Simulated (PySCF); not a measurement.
Gas-phase reaction: 2 SnH3F + H2O → SnH2F2 + 3 H2 + SnO

Computed with PySCF (xtb for GFN2) and rigid-rotor harmonic-oscillator thermochemistry at 1 bar. † marks an energy on the PBE0/def2-TZVP geometry and frequencies; other levels use their own. MP2 freezes the core. All species are closed-shell singlets. Sn: scalar-relativistic def2 core potential, no spin-orbit coupling. SnH3F, SnH2F2: computed as isolated molecules; such fragments, hydroxides, amides, oligomers or adducts are transient or little studied in the gas. MP2 isn't extrapolated to the basis-set limit; its ΔH°(298 K) is 89.4 kJ in def2-SVP and 67.2 kJ in def2-TZVPP. The harmonic model lacks anharmonicity and excited electronic states, which grow with temperature; levels with a mode under 35 cm⁻¹ are left out.

```
level               ΔE electronic, kJ  ΔH°(298 K), kJ  ΔS°(298 K), J/K  ΔG°(1200 K), kJ
------------------  -----------------  --------------  ---------------  ---------------
GFN2-xTB                          114              83              203             -175
M06-2X/def2-TZVP†                 139             112              197             -140
MP2/def2-SVP†                     116              89              197             -163
PBE/def2-TZVP†                    101              74              197             -178
PBE0/def2-TZVP                    161             134              197             -118
r2SCAN/def2-TZVP†                 125              98              197             -154
LDA/def2-TZVP†                    179             152              197             -100
ωB97X-V/def2-TZVP†                162             135              197             -117
```
ΔH° is lowest at PBE/def2-TZVP† and highest at LDA/def2-TZVP†. No reference value is set beside these.
